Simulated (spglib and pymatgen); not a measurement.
Ba2TbSnO6: one structure

```cif
data_Ba8O24Sn4Tb4
_chemical_formula_sum 'Ba8 Tb4 Sn4 O24'
_space_group_name_H-M_alt 'Fm-3m'
_space_group_IT_number 225
_space_group_name_Hall '-F 4 2 3'
_cell_length_a 8.65616
_cell_length_b 8.65616
_cell_length_c 8.65616
_cell_angle_alpha 90.000
_cell_angle_beta 90.000
_cell_angle_gamma 90.000
loop_
_atom_site_label
_atom_site_type_symbol
_atom_site_symmetry_multiplicity
_atom_site_Wyckoff_symbol
_atom_site_fract_x
_atom_site_fract_y
_atom_site_fract_z
_atom_site_occupancy
Ba1 Ba 8 c 0.25000 0.25000 0.25000 1
Tb1 Tb 4 a 0.00000 0.00000 0.00000 1
Sn1 Sn 4 b 0.50000 0.50000 0.50000 1
O1 O 24 e 0.00000 0.00000 0.25959 1
```

### Question
Which lines does a powder of this crystal give with Cu Kα radiation (λ = 1.54184 Å)?

### Answer
Simulated powder pattern, Cu Kα, λ = 1.54184 Å (kinematic, ideal powder, no thermal factors, no anomalous dispersion; the 30 strongest lines at most, above 1 %, up to 2θ = 90°):

```tsv
2θ (°)	d (Å)	I/Imax (%)	hkl
20.52	4.328	1.2	(200)
29.18	3.060	100	(220)
35.94	2.499	1.0	(222)
41.74	2.164	30	(400)
51.74	1.767	41	(422)
60.50	1.530	19	(440)
68.56	1.369	18	(620)
76.20	1.249	6.1	(444)
83.59	1.157	21	(642)
```

The structure is the DFT-relaxed one (GGA, GGA+U or r2SCAN) of Materials Project entry mp-1228305. Worked out with spglib and pymatgen to 0.01 Å.
